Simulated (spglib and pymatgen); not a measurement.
**Pr3Sn structure problem**

The cell below is in an arbitrary setting: basis, origin, orientation and order of atoms are not standard.

```cif
data_Pr6Sn2
_chemical_formula_sum 'Pr6 Sn2'
_space_group_name_H-M_alt 'P 1'
_space_group_IT_number 1
_cell_length_a 7.04681
_cell_length_b 7.04681
_cell_length_c 7.04681
_cell_angle_alpha 120.000
_cell_angle_beta 120.000
_cell_angle_gamma 60.000
loop_
_space_group_symop_operation_xyz
  'x, y, z'
loop_
_atom_site_label
_atom_site_type_symbol
_atom_site_fract_x
_atom_site_fract_y
_atom_site_fract_z
_atom_site_occupancy
Pr1 Pr 0.14785 0.68968 0.68379 1
Pr2 Pr 0.14785 0.68968 0.18379 1
Pr3 Pr 0.14785 0.18968 0.68379 1
Pr4 Pr 0.64785 0.18968 0.68379 1
Pr5 Pr 0.64785 0.68968 0.18379 1
Pr6 Pr 0.64785 0.18968 0.18379 1
Sn1 Sn 0.64785 0.68968 0.68379 1
Sn2 Sn 0.14785 0.18968 0.18379 1
```

### Question
What is the symmetry of this crystal? Give space group, standard cell and sites.

### Answer
Cubic, point group m-3m, Pearson symbol cP4, Cu3Au type structure; the primitive cell holds 4 atoms. Sites, in one of the equivalent choices of origin:

Space group Pm-3m (No. 221); a = b = c = 4.983 Å, α = β = γ = 90.00°

```json
[
 {"atom": "Pr", "site": "3c", "symmetry": "4/mm.m", "x": "0.0000", "y": "0.5000", "z": "0.5000"},
 {"atom": "Sn", "site": "1a", "symmetry": "m-3m", "x": "0.0000", "y": "0.0000", "z": "0.0000"}
]
```

Coordinates from mp-571188 of the Materials Project (computed, not measured). (spglib and pymatgen; tolerance 0.01 Å.)
